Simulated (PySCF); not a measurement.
Gas-phase reaction: TiCl4.H2O + 4 H2O2 → TiO2 + 3 H2O + 4 HOCl

Method: PySCF energies plus ideal-gas RRHO corrections (1 bar). S°(298 K) at PBE0/def2-TZVP differs from the NASA 1993 table for H2O2 (-8 J/mol/K); whether the harmonic model or the table's entry is off was not settled. † marks an energy on the PBE0/def2-TZVP geometry and frequencies. CCSD(T) freezes the core. All species are closed-shell singlets. B3LYP is the form with VWN-RPA correlation. No R ln 2 is added for the mirror-image form of H2O2. Adducts (TiCl4.H2O) have no counterpoise correction, and HF, PBE, BLYP, B3LYP and PBE0 lack dispersion. TiCl4.H2O: computed as isolated molecules; such fragments, hydroxides, amides, oligomers or adducts are transient or little studied in the gas. CCSD(T) isn't extrapolated to the basis-set limit. The harmonic model lacks anharmonicity and excited electronic states, which grow with temperature; levels with a mode under 35 cm⁻¹ are left out. Internal rotation in H2O2 is treated as a harmonic vibration of one conformer, which makes the entropy rough. Soft modes under 120 cm⁻¹ make the harmonic entropy rough for TiCl4.H2O. Warning, large T1 diagnostic: TiCl4.H2O, TiO2 (CCSD(T)/def2-SVP†).

ΔH° and ΔS° at 298 K: B3LYP/def2-TZVP† 247 kJ, 436 J/K; BLYP/def2-TZVP† 212 kJ, 436 J/K; CCSD(T)/def2-SVP† 343 kJ, 436 J/K; M06-2X/def2-TZVP† 319 kJ, 436 J/K.

### Question
With the heat capacities included, give log10 K (1 bar) at 500, 600, 800, 1400, 1600 K from B3LYP/def2-TZVP†, BLYP/def2-TZVP†, CCSD(T)/def2-SVP†, M06-2X/def2-TZVP†.

### Answer
```json
[
 {"T (K)": "500", "B3LYP/def2-TZVP†": "-3.1", "BLYP/def2-TZVP†": "0.4", "CCSD(T)/def2-SVP†": "-13.2", "M06-2X/def2-TZVP†": "-10.7"},
 {"T (K)": "600", "B3LYP/def2-TZVP†": "1.1", "BLYP/def2-TZVP†": "4.0", "CCSD(T)/def2-SVP†": "-7.3", "M06-2X/def2-TZVP†": "-5.2"},
 {"T (K)": "800", "B3LYP/def2-TZVP†": "6.2", "BLYP/def2-TZVP†": "8.4", "CCSD(T)/def2-SVP†": "-0.1", "M06-2X/def2-TZVP†": "1.5"},
 {"T (K)": "1400", "B3LYP/def2-TZVP†": "12.3", "BLYP/def2-TZVP†": "13.6", "CCSD(T)/def2-SVP†": "8.8", "M06-2X/def2-TZVP†": "9.7"},
 {"T (K)": "1600", "B3LYP/def2-TZVP†": "13.3", "BLYP/def2-TZVP†": "14.4", "CCSD(T)/def2-SVP†": "10.1", "M06-2X/def2-TZVP†": "10.9"}
]
```
